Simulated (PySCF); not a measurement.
Gas-phase reaction: 3 TiCl₄ + 4 CF₄ ⇌ 3 TiF₄ + 4 CCl₃F

Energies from PySCF (xtb for GFN2), thermal terms from the rigid-rotor harmonic-oscillator model, ideal gas at 1 bar. † marks an energy on the PBE0/def2-TZVP geometry and frequencies; other levels use their own. MP2 freezes the core. All species are closed-shell singlets. MP2 isn't extrapolated to the basis-set limit.

```json
[
 {"level": "BLYP/def2-TZVP†", "ΔH°(298 K), kJ": "…"},
 {"level": "GFN2-xTB", "ΔH°(298 K), kJ": "-810"},
 {"level": "MP2/def2-SVP†", "ΔH°(298 K), kJ": "…"},
 {"level": "MP2/def2-TZVPP†", "ΔH°(298 K), kJ": "248"},
 {"level": "PBE/def2-SVP", "ΔH°(298 K), kJ": "…"},
 {"level": "PBE0/def2-QZVP†", "ΔH°(298 K), kJ": "…"},
 {"level": "r2SCAN/def2-TZVP†", "ΔH°(298 K), kJ": "204"},
 {"level": "ωB97M-V/def2-TZVP†", "ΔH°(298 K), kJ": "159"},
 {"level": "ωB97X-V/def2-TZVP†", "ΔH°(298 K), kJ": "123"}
]
```

Task: What belongs in the gaps?

Result: 
- BLYP/def2-TZVP†, ΔH°(298 K), kJ: 74
- MP2/def2-SVP†, ΔH°(298 K), kJ: 308
- PBE/def2-SVP, ΔH°(298 K), kJ: 258
- PBE0/def2-QZVP†, ΔH°(298 K), kJ: 194
